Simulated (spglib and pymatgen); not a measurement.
# Sr2TiMnO6 in Fm-3m

```cif
data_Mn4O24Sr8Ti4
_chemical_formula_sum 'Sr8 Ti4 Mn4 O24'
_space_group_name_H-M_alt 'Fm-3m'
_space_group_IT_number 225
_space_group_name_Hall '-F 4 2 3'
_cell_length_a 7.78653
_cell_length_b 7.78653
_cell_length_c 7.78653
_cell_angle_alpha 90.000
_cell_angle_beta 90.000
_cell_angle_gamma 90.000
loop_
_atom_site_label
_atom_site_type_symbol
_atom_site_symmetry_multiplicity
_atom_site_Wyckoff_symbol
_atom_site_fract_x
_atom_site_fract_y
_atom_site_fract_z
_atom_site_occupancy
Sr1 Sr 8 c 0.25000 0.25000 0.25000 1
Ti1 Ti 4 b 0.50000 0.50000 0.50000 1
Mn1 Mn 4 a 0.00000 0.00000 0.00000 1
O1 O 24 e 0.00000 0.00000 0.24746 1
```

Question: Do the factor-group analysis of the Γ-point phonons.

Answer: Point group m-3m, 10 atoms in the primitive cell, 30 modes. Γ = A1g + Eg + T1g + 2T2g + 5T1u + T2u. Acoustic: T1u. IR active: 4T1u. Raman active: A1g + Eg + 2T2g. Silent: T1g + T2u. (Labels as in phonopy's character tables, standard setting.)

Coordinates from mp-1218686 of the Materials Project (computed, not measured). Analysis: spglib and pymatgen, 0.01 Å.
